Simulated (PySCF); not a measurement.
A structure optimised at B3LYP-D3(BJ)/def2-SVP, used in a PySCF frequency run:

```xyz
8

O      1.2125    -1.6956     0.0000
C      0.3886    -0.8281     0.0000
C     -1.1658    -0.8458     0.0000
O     -1.2068     0.6190     0.0000
B      0.1443     0.7826     0.0000
F      0.7964     1.9182     0.0000
H     -1.6360    -1.2601    -0.9059
H     -1.6360    -1.2601     0.9059
```

Write its SMILES, formula and point group.

O=C1COB1F, C2H2BFO2, Cs

What are its rotational constants (standard atomic weights)?

6.0181, 3.3657, 2.1894 GHz
